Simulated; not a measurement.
**Defect states of Br vacancy (charge +1) in KBr**

Where do the states of Br vacancy (charge +1) in KBr lie, and how far does G0W0 move them?

Calculated with an electronic-structure code; LDA, HSE06, G0W0 and BSE in a supercell, plane waves, PAW.

### 1. The structure

The cell holds 31 atoms: 16 K and 15 Br. Its edges and angles: a = 11.432 Å, b = 11.432 Å, c = 11.432 Å, α = 109.5°, β = 109.5°, γ = 109.5°. It derives from KBr. Nearest the centre at fractional (0.500, 0.500, 0.500): K4 at 3.53 Å, K6 at 3.53 Å, K13 at 3.53 Å, K5 at 3.53 Å, K16 at 3.53 Å, K2 at 3.53 Å, Br27 at 4.61 Å, Br25 at 4.61 Å. The cell carries charge +1.

The structure was relaxed with LDA (ions only). The runs that relaxed it are not among those shown. The default PAW set here is soft_2. Its files were made with PBE.

### 2. The perfect supercell: LDA

This step: DFT, LDA, plane waves, PAW.

Input file input.yaml:

```yaml
crystal:
  lattice:
    - [-6.6, 6.6, 6.6]
    - [6.6, -6.6, 6.6]
    - [6.6, 6.6, -6.6]
  atoms:
    - { symbol: K, position: [0.0, 0.0, 0.0] }
    - { symbol: K, position: [0.25, 0.25, 0.5] }
    - { symbol: K, position: [0.5, 0.5, 0.0] }
    - { symbol: K, position: [0.75, 0.75, 0.5] }
    - { symbol: K, position: [0.25, 0.5, 0.25] }
    - { symbol: K, position: [0.5, 0.75, 0.75] }
    - { symbol: K, position: [0.75, 0.0, 0.25] }
    - { symbol: K, position: [0.0, 0.25, 0.75] }
    - { symbol: K, position: [0.5, 0.0, 0.5] }
    - { symbol: K, position: [0.75, 0.25, 0.0] }
    - { symbol: K, position: [0.0, 0.5, 0.5] }
    - { symbol: K, position: [0.25, 0.75, 0.0] }
    - { symbol: K, position: [0.75, 0.5, 0.75] }
    - { symbol: K, position: [0.0, 0.75, 0.25] }
    - { symbol: K, position: [0.25, 0.0, 0.75] }
    - { symbol: K, position: [0.5, 0.25, 0.25] }
    - { symbol: Br, position: [0.5, 0.5, 0.5] }
    - { symbol: Br, position: [0.75, 0.75, 0.0] }
    - { symbol: Br, position: [0.0, 0.0, 0.5] }
    - { symbol: Br, position: [0.25, 0.25, 0.0] }
    - { symbol: Br, position: [0.75, 0.0, 0.75] }
    - { symbol: Br, position: [0.0, 0.25, 0.25] }
    - { symbol: Br, position: [0.25, 0.5, 0.75] }
    - { symbol: Br, position: [0.5, 0.75, 0.25] }
    - { symbol: Br, position: [0.0, 0.5, 0.0] }
    - { symbol: Br, position: [0.25, 0.75, 0.5] }
    - { symbol: Br, position: [0.5, 0.0, 0.0] }
    - { symbol: Br, position: [0.75, 0.25, 0.5] }
    - { symbol: Br, position: [0.25, 0.0, 0.25] }
    - { symbol: Br, position: [0.5, 0.25, 0.75] }
    - { symbol: Br, position: [0.75, 0.5, 0.25] }
    - { symbol: Br, position: [0.0, 0.75, 0.75] }
kpoints:
  mp_grid: { grid: [2, 2, 2] }
hamiltonian:
  xc: lda
scf:
  occupations: { method: fixed }
  n_extra_bands: 11
output:
  eigenvalues: true
```

Run with:

```sh
> dft run input.yaml --threads 3 --pin off --max-ram 64512MiB --backend cuda --events-out ev --progress --plain --runs-dir out --devices 1 --max-vram 24GiB  # rebuilt from the run's record
```

Numbers of over 12 decimals in the logs are rounded to 6 here.

The log of the run:

```text
scf.n_extra_bands = 11 over 128 filled bands (N_el = 256.0): the run solves 139 bands
GPUs: using 1 of 1 available (devices: 1).
Engine: dft, x86_64-unknown-linux-gnu
Pseudopotentials: kind: paw
Pseudopotential: K, paw, valence charge 9, recommended cutoff 420 eV (normal), K.paw
Pseudopotential: Br, paw, valence charge 7, recommended cutoff 420 eV (normal), Br.paw
Functional definition: SPW92
  exchange = slater_x
  correlation = pw_c
[...]
E_core_change = 7.424180  (= ΣΔE_core)
  E_smearing   = -0.000000  (= −TS)
  E_closure    = -0.000000  (closes the sum)
  Σ components = -67097.549397   (vs F -67097.549397, Δ=0.00e0)
--- Band table (eV) ---
  k-point 0: bands = [... 124 lower, 0.4898, 0.7871, 0.7871, 0.7871, 4.8177, 6.3528, 6.3528, 6.3528, ... 7 higher]
  k-point 1: bands = [... 124 lower, 0.6424, 0.6424, 0.6680, 0.6680, 5.7707, 5.7707, 6.7965, 6.7965, ... 7 higher]
  k-point 2: bands = [... 124 lower, 0.6172, 0.6172, 0.6172, 0.6172, 6.3248, 6.3248, 6.3248, 6.3248, ... 7 higher]
[key lines of the parts left out:]
SCF converged after 6 iterations
Free energy (F): -67097.549397 eV
Fermi energy:    0.787142 eV
```

Run time: 2.8 s. Hardware: 1 × NVIDIA H100 80GB HBM3 (shared by 3 runs) with 3 threads of AMD EPYC 7R13 (Zen 3), shared host; peak memory 1.1 GiB; 2.9 s of CPU time.

This step gave:

| Quantity | Value |
| --- | --- |
| gap | 4.031 eV |
| valence top at | k = Γ |
| conduction bottom at | k = Γ |
| least direct gap | 4.031 eV |

In a supercell the zone is folded, so edges from different points of the primitive zone can meet at one k.

### 3. The perfect supercell: G0W0

G0W0 replaces the xc potential by the self-energy, built once from these orbitals. Only a window of levels is corrected, while the sums run over the empty bands that the input names.

This step: G0W0 on LDA, plane waves, PAW.

input.yaml: that of step 2 with these lines changed.

```diff
@@ -44,4 +44,6 @@
   occupations: { method: fixed }
-  n_extra_bands: 11
-output:
-  eigenvalues: true
+gw:
+  n_empty_bands: 1213
+  ecut_chi: 90.0
+  qp_bands: [v5, c5]
+  screening: { model: contour_deformation }
```

The log of the run:

```text
GPUs: using 1 of 1 available (devices: 1).
[...]
GPU FFT provider: cuFFT
GPU libraries: cuBLAS 13.8.2, cuFFT 12.4.0, cuSOLVER 12.3.4
Crystal: 32 atoms, lattice volume = 1149.984 Å³
Basis set: ecut = 420 eV, 22543 PW (Γ)
Bands: 160, of which v1, the nominal top of the filled ones, is band 128 counted from 1 (127 counted from 0)
Symmetry: 768 space group operations
[...]
k-points: 3 of 8
[...]
0   131      6.3528    -3.2216    -3.0192    -7.6008  0.8528     7.7319     7.7128  root
[...]
2   130      6.3248    -5.1327    -3.1102    -9.5763  0.8464     7.6770     7.6582  root
     2   131      6.3248    -5.1327    -3.1102    -9.5763  0.8464     7.6770     7.6582  root
     2   132      6.3248    -5.1327    -3.1102    -9.5763  0.8464     7.6770     7.6582  root
     2   133      6.3248    -5.1327    -3.1102    -9.5763  0.8464     7.6770     7.6582  root
[key lines of the parts left out:]
SCF converged after 6 iterations
Free energy (F): -67097.549397 eV
Fermi energy:    0.787142 eV
```

The job ended after 42 s (1 × NVIDIA H100 80GB HBM3 (shared by 3 runs) with 3 threads; peak memory 5.7 GiB).

This step gave:

```
bands summed                                 : 1341
RPA ε∞ on this mesh (eigenvalues)            : 2.472, 2.472, 2.472
plane waves in the screening matrix          : 2243
G0W0 gap on the mesh                         : 6.526 eV
k of the valence top                         : 0, 0, 0
k of the conduction bottom                   : 0, 0, 0
starting gap on the mesh                     : 4.031 eV
least direct G0W0 gap on the computed points : 6.526 eV
```

The gap on the mesh goes from 4.03 eV to 6.53 eV, a correction of +2.50 eV. Between the two edge states, bare exchange in place of the xc potential would open the gap by 7.78 eV, and correlation takes back 5.28 eV.

### 4. The perfect supercell: HSE06

The screened hybrid is the usual rung above semilocal functionals: a quarter of exact exchange, cut off beyond a few ångström.

This step: DFT, HSE06, plane waves, PAW.

input.yaml: that of step 3 with these lines changed.

```diff
@@ -41,9 +41,11 @@
 hamiltonian:
-  xc: lda
+  xc: hse06
 scf:
   occupations: { method: fixed }
-gw:
-  n_empty_bands: 1213
-  ecut_chi: 90.0
-  qp_bands: [v5, c5]
-  screening: { model: contour_deformation }
+  n_extra_bands: 7
+output:
+  eigenvalues: true
+  write_density: true
+  write_potential: true
+  elf: true
+  volumetric_format: npy
```

The log of the run:

```text
[...]
GPUs: using 1 of 1 available (devices: 1).
[...]
davidson cushion auto → on  (no smearing: the cushion is to keep the highest requested band from converging to the state above it; pin scf.eigensolver.cushion to override)
[...]
GPU FFT provider: cuFFT
GPU libraries: cuBLAS 13.8.2, cuFFT 12.4.0, cuSOLVER 12.3.4
Crystal: 32 atoms, lattice volume = 1149.984 Å³
Basis set: ecut = 420 eV, 22543 PW (Γ)
[...]
Free energy (F): -69238.466305 eV
Frozen-core exchange: fock
[...]
Internal energy: -69238.466305 eV  (E = F + TS)
E sigma→0 (E₀):  -69238.466305 eV
Fermi energy:    0.208863 eV
[...]
--- Band table (eV) ---
  k-point 0: bands = [... 124 lower, -0.0983, 0.2089, 0.2089, 0.2089, 5.8117, 7.2670, 7.2670, 7.2670, ... 3 higher]
  k-point 1: bands = [... 124 lower, 0.0683, 0.0683, 0.0909, 0.0909, 6.7504, 6.7504, 7.7683, 7.7683, ... 3 higher]
  k-point 2: bands = [... 124 lower, 0.0366, 0.0366, 0.0366, 0.0366, 7.3310, 7.3310, 7.3310, 7.3310, ... 3 higher]
```

Run time: 26 s. Hardware: 1 × NVIDIA H100 80GB HBM3 (shared by 3 runs) with 3 threads; peak memory 2.1 GiB; 31 s of CPU time.

Numbers from this step:

| Quantity | Value |
| --- | --- |
| gap | 5.603 eV |
| valence top at | k = Γ |
| conduction bottom at | k = Γ |
| least direct gap | 5.603 eV |

The gap stands +1.57 eV against LDA.

### 5. Is the closed shell lowest? The triplet at this geometry

This step: DFT, LDA, plane waves, PAW.

Input file input.yaml:

```yaml
crystal:
  lattice:
    - [-6.6, 6.6, 6.6]
    - [6.6, -6.6, 6.6]
    - [6.6, 6.6, -6.6]
  atoms:
    - { symbol: K, position: [0.0, 0.0, 0.0] }
    - { symbol: K, position: [0.2325457952, 0.2325457952, 0.5] }
    - { symbol: K, position: [0.5, 0.5, 0.0] }
    - { symbol: K, position: [0.7674542048, 0.7674542048, 0.5] }
    - { symbol: K, position: [0.2325457952, 0.5, 0.2325457952] }
    - { symbol: K, position: [0.5, 0.7674542048, 0.7674542048] }
    - { symbol: K, position: [0.75, 0.0, 0.25] }
    - { symbol: K, position: [0.0, 0.25, 0.75] }
    - { symbol: K, position: [0.5, 0.0, 0.5] }
    - { symbol: K, position: [0.75, 0.25, 0.0] }
    - { symbol: K, position: [0.0, 0.5, 0.5] }
    - { symbol: K, position: [0.25, 0.75, 0.0] }
    - { symbol: K, position: [0.7674542048, 0.5, 0.7674542048] }
    - { symbol: K, position: [0.0, 0.75, 0.25] }
    - { symbol: K, position: [0.25, 0.0, 0.75] }
    - { symbol: K, position: [0.5, 0.2325457952, 0.2325457952] }
    - { symbol: Br, position: [0.7470695624, 0.7470695624, -0.0058608753] }
    - { symbol: Br, position: [0.0, 0.0, 0.5] }
    - { symbol: Br, position: [0.2529304376, 0.2529304376, 0.0058608753] }
    - { symbol: Br, position: [0.7470695624, -0.0058608753, 0.7470695624] }
    - { symbol: Br, position: [0.0058608753, 0.2529304376, 0.2529304376] }
    - { symbol: Br, position: [0.2529304376, 0.5, 0.7470695624] }
    - { symbol: Br, position: [0.5, 0.7470695624, 0.2529304376] }
    - { symbol: Br, position: [0.0, 0.5, 0.0] }
    - { symbol: Br, position: [0.2529304376, 0.7470695624, 0.5] }
    - { symbol: Br, position: [0.5, 0.0, 0.0] }
    - { symbol: Br, position: [0.7470695624, 0.2529304376, 0.5] }
    - { symbol: Br, position: [0.2529304376, 0.0058608753, 0.2529304376] }
    - { symbol: Br, position: [0.5, 0.2529304376, 0.7470695624] }
    - { symbol: Br, position: [0.7470695624, 0.5, 0.2529304376] }
    - { symbol: Br, position: [-0.0058608753, 0.7470695624, 0.7470695624] }
total_charge: 1
kpoints:
  mp_grid: { grid: [2, 2, 2] }
hamiltonian:
  xc: lda
scf:
  occupations: { method: fermi_dirac, width: 0.01 }
  n_extra_bands: 14
output:
  eigenvalues: true
magnetization:
  spin_polarized: true
  initial_magnetization: 2.0
  spin_locking: { lock_magnetization: hard }
```

The log of the run:

```text
Warning: the band count 139 (scf.n_extra_bands) hosts the net moment |M| = 2.0000 μB (N_el = 248) but caps the reachable moment at 2·n_bands − N_el = 30.0000 μB, below the 156 bands that the automatic rule leaves for it — a moment growing past the seed, or the majority channel's smearing tail, pins there with fewer empty majority states than that count leaves; raise or omit scf.n_extra_bands unless the cap is intended
[...]
k-point 0 ↑: bands = [... 120 lower, 0.1980, 0.4213, 0.4213, 0.4213, 4.3724, 5.7382, 6.1663, 6.1663, ... 11 higher]
  k-point 1 ↑: bands = [... 120 lower, 0.2889, 0.3037, 0.3042, 0.3351, 4.9933, 5.4070, 5.9816, 6.3362, ... 11 higher]
  k-point 2 ↑: bands = [... 120 lower, 0.3154, 0.3170, 0.3170, 0.3170, 5.0884, 5.9515, 5.9515, 5.9515, ... 11 higher]
  k-point 2 ↓: bands = [... 120 lower, 0.3716, 0.3738, 0.3738, 0.3738, 5.6287, 6.0356, 6.0356, 6.0356, ... 11 higher]
[key lines of the parts left out:]
SCF converged after 10 iterations
Magnetization: 2.0000 μB (125.0000 up, 123.0000 down)
Free energy (F): -64400.043738 eV
Fermi energy:    2.737475 (↑ 5.238737, ↓ 0.386562) eV
```

The job ended after 6.3 s (1 × NVIDIA H100 80GB HBM3 (shared by 3 runs) with 3 threads; peak memory 1.1 GiB; 8 s of CPU time).

(Continued in part 2 of 3.)

[Paths, hosts, dates, memory and timing lines, banners, echoed tables and standing remarks are left out of the program output.]

[Logs are printed without paths, hosts, clocks, repeated set-up lines and the standing remarks that a program may print on its own settings, such as how far it seeks lower states.]

[Runs of the session that timed out or met a known fault of the program may be left out.]

[Cells called generated may have been cut or substituted from an entry of the Crystallography Open Database or the Materials Project.]

[Hosts, paths, dates, database ids (printed as entryN), source tags and the programs' standing remarks are cut or masked in the printed files.]
